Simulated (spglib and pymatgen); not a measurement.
The cell below is in an arbitrary setting: basis, origin, orientation and order of atoms are not standard.

```xyz
22
Lattice="-1.1908 -5.7844 6.2996 1.5897 -7.5765 0.9360 4.5823 3.0530 3.0648" Properties=species:S:1:pos:R:3 pbc="T T T"
Fe     3.0155    -5.1042     5.1102
Fe     3.8613    -1.7438     3.0192
Fe     4.3916    -4.3546     3.0119
Fe     3.3311     0.8671     3.0266
Fe     0.5892   -11.1119     7.3301
Fe     1.3910    -7.3139     5.0646
Fe     4.3287    -0.5296     5.1210
Fe     1.3603    -1.2130     1.9431
Fe     1.7696    -9.9507     5.1046
Fe     3.5163    -4.1677     7.2278
Fe     0.5585    -5.0110     4.2086
Fe     2.2031    -8.7424     7.2170
Ge     2.0418    -0.8086     4.3476
Ge     2.0545    -3.4777     2.9243
Ge     2.2286    -6.2794     7.2012
Ge    -0.1050    -8.8472     6.3490
Ge     4.4900    -8.4633     7.9904
Ge     2.6001    -6.3551     3.0938
Ge     1.3905    -3.4914     6.0462
Ge     5.1413    -5.7806     6.2918
Ge    -0.6506    -5.9698     6.1795
Ge     4.3032    -2.9926     5.1368
```

Task: Reduce this cell to its standard setting and name the space group.

Result: Monoclinic, point group 2/m, Pearson symbol mS44; the primitive cell holds 22 atoms. Sites, in one of the equivalent choices of origin:

Space group C2/m (No. 12); a = 9.887 Å, b = 7.816 Å, c = 7.798 Å, α = γ = 90.00°, β = 109.67°

```csv
atom,site,symmetry,x,y,z
Fe,4i,m,0.1237,0.0000,0.0173
Fe,8j,1,0.2841,0.2603,0.1755
Fe,4i,m,0.0787,0.5000,0.2788
Fe,4h,2,0.5000,0.2477,0.5000
Fe,4f,-1,0.2500,0.2500,0.5000
Ge,4i,m,0.3436,0.0000,0.3726
Ge,4i,m,0.3642,0.0000,0.0060
Ge,8j,1,0.0449,0.1978,0.2127
Ge,4i,m,0.1494,0.0000,0.6007
```

The structure is the DFT-relaxed one (GGA, GGA+U or r2SCAN) of Materials Project entry mp-636946. (spglib and pymatgen; tolerance 0.01 Å.)
